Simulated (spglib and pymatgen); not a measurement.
**CdSnSb$_{2}$ structure problem**

```cif
data_Cd4Sb8Sn4
_chemical_formula_sum 'Cd4 Sn4 Sb8'
_space_group_name_H-M_alt 'I-42d'
_space_group_IT_number 122
_space_group_name_Hall 'I -4 2bw'
_cell_length_a 6.57148
_cell_length_b 6.57148
_cell_length_c 12.97269
_cell_angle_alpha 90.000
_cell_angle_beta 90.000
_cell_angle_gamma 90.000
loop_
_atom_site_label
_atom_site_type_symbol
_atom_site_symmetry_multiplicity
_atom_site_Wyckoff_symbol
_atom_site_fract_x
_atom_site_fract_y
_atom_site_fract_z
_atom_site_occupancy
Cd1 Cd 4 a 0.00000 0.00000 0.00000 1
Sn1 Sn 4 b 0.00000 0.00000 0.50000 1
Sb1 Sb 8 d 0.24821 0.25000 0.12500 1
```

Task: Compute the powder pattern for Cu Kα1 radiation (λ = 1.54056 Å).

Result: Simulated powder pattern, Cu Kα1, λ = 1.54056 Å (kinematic, ideal powder, no thermal factors, no anomalous dispersion; the 30 strongest lines at most, above 1 %, up to 2θ = 90°):

```csv
2θ (°),d (Å),I/Imax (%),hkl
23.53,3.777,100,(112)
38.72,2.323,27,(220)
38.99,2.308,53,(204)
45.81,1.979,33,(312)
46.28,1.960,16,(116)
55.92,1.643,9.0,(400)
56.72,1.622,4.3,(008)
61.50,1.507,6.7,(332)
61.88,1.498,13,(316)
70.27,1.338,18,(424)
70.80,1.330,8.8,(228)
75.09,1.264,7.4,(512)
75.43,1.259,3.7,(336)
76.12,1.249,3.6,(1 1 10)
83.07,1.162,2.8,(440)
83.74,1.154,5.6,(408)
87.85,1.110,5.0,(532)
88.18,1.107,5.0,(516)
88.85,1.100,4.9,(3 1 10)
```

Coordinates from mp-10063 of the Materials Project (computed, not measured). By spglib and pymatgen, symprec 0.01 Å.
